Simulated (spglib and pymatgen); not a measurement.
Ni$_{3}$Sn in Pmmn

Space group Pmmn, origin choice 1 (No. 59); a = 4.2247 Å, b = 5.2782 Å, c = 4.4974 Å, α = β = γ = 90.00°

```tsv
atom	site	symmetry	x	y	z
Ni	4e	m..	0.0000	0.2482	0.1690
Ni	2b	mm2	0.5000	0.0000	0.3043
Sn	2a	mm2	0.0000	0.0000	0.6703
```

Problem. How many optical modes are there at Γ, of which symmetry, and which show in IR and Raman spectra?

Solution. Point group mmm, 8 atoms in the primitive cell, 24 modes. Γ = 4Ag + B1g + 3B2g + 4B3g + Au + 4B1u + 4B2u + 3B3u. Acoustic: B1u + B2u + B3u. IR active: 3B1u + 3B2u + 2B3u. Raman active: 4Ag + B1g + 3B2g + 4B3g. Silent: Au. (Labels as in phonopy's character tables, standard setting.)

The structure is the DFT-relaxed one (GGA, GGA+U or r2SCAN) of Materials Project entry mp-1080147. By spglib and pymatgen, symprec 0.01 Å.
